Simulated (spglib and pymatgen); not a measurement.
Hf$_{5}$ZnSb$_{3}$: hexagonal, a = 8.5511 Å, b = 8.5511 Å, c = 5.7402 Å, α = 90.00°, β = 90.00°, γ = 120.00°.

### Question
Compute d for (331) and (320) and their interplanar angle.

### Answer
d(331) = 1.383 Å, d(320) = 1.699 Å, angle between normals 15.4°; both lie in the zone [-2 3 -3].

### Question
Give the spacings of the planes (232) and (112) and the angle between them.

### Answer
d(232) = 1.462 Å, d(112) = 2.383 Å, angle between normals 25.9°; both lie in the zone [4 -2 -1].

### Question
Give the spacings of the planes (-1 0 1) and (0 3 -2) and the angle between them.

### Answer
d(-1 0 1) = 4.537 Å, d(0 3 -2) = 1.872 Å, angle between normals 138.4°; both lie in the zone [-3 -2 -3].

Structure: Materials Project mp-9952, relaxed with DFT. Worked out with spglib and pymatgen to 0.01 Å.
